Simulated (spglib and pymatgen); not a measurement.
# LaGe$_{3}$Rh structure problem

Here is the system:

```
LaGe3Rh
1.0
   -2.21610     2.21610     5.05065
    2.21610    -2.21610     5.05065
    2.21610     2.21610    -5.05065
La Ge Rh
1 3 1
Direct
  0.57868   0.57868   0.00000
  0.34193   0.84193   0.50000
  0.84193   0.34193   0.50000
  0.00038   0.00038   0.00000
  0.23888   0.23888   0.00000
```

Q: Reduce this cell to its standard setting and name the space group.

A: Tetragonal, point group 4mm, Pearson symbol tI10; the primitive cell holds 5 atoms. Sites, in one of the equivalent choices of origin:

Space group I4mm (No. 107); a = b = 4.432 Å, c = 10.101 Å, α = β = γ = 90.00°

| atom | site | symmetry | x | y | z |
|---|---|---|---|---|---|
| La | 2a | 4mm | 0.0000 | 0.0000 | 0.5787 |
| Ge | 4b | 2mm. | 0.0000 | 0.5000 | 0.3419 |
| Ge | 2a | 4mm | 0.0000 | 0.0000 | 0.0004 |
| Rh | 2a | 4mm | 0.0000 | 0.0000 | 0.2389 |

Structure: Materials Project mp-13123, relaxed with DFT. (spglib and pymatgen; tolerance 0.01 Å.)
